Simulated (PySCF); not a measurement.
Gas-phase reaction: 3 Sn(CH₃)₄ + 4 CH₄ ⇌ 3 SnH₄ + 4 C₄H₁₀ (isobutane)

Method: PySCF energies (xtb for GFN2) plus ideal-gas RRHO corrections (1 bar). † marks an energy on the PBE0/def2-TZVP geometry and frequencies; other levels use their own. CCSD(T) freezes the core. All species are closed-shell singlets. Sn: scalar-relativistic def2 core potential, no spin-orbit coupling. CCSD(T) isn't extrapolated to the basis-set limit. The harmonic model lacks anharmonicity and excited electronic states, which grow with temperature; levels with a mode under 35 cm⁻¹ are left out. Internal rotation in Sn(CH₃)₄, C₄H₁₀ (isobutane) is treated as a harmonic vibration of one conformer, which makes the entropy rough.

ΔH° and ΔS° at 298 K: CCSD(T)/def2-SVP† 94 kJ, -121 J/K; GFN2-xTB -498 kJ, -150 J/K; HF/def2-TZVP† 178 kJ, -121 J/K.

**Question.** With the heat capacities included, give log10 K (1 bar) at 1000, 1400, 1800, 2000, 2500 K from CCSD(T)/def2-SVP†, GFN2-xTB, HF/def2-TZVP†.

**Answer.** 
```csv
T (K),CCSD(T)/def2-SVP†,GFN2-xTB,HF/def2-TZVP†
1000,-12.6,16.8,-17.0
1400,-11.4,9.2,-14.5
1800,-10.7,5.0,-13.1
2000,-10.4,3.6,-12.6
2500,-9.9,1.0,-11.6
```
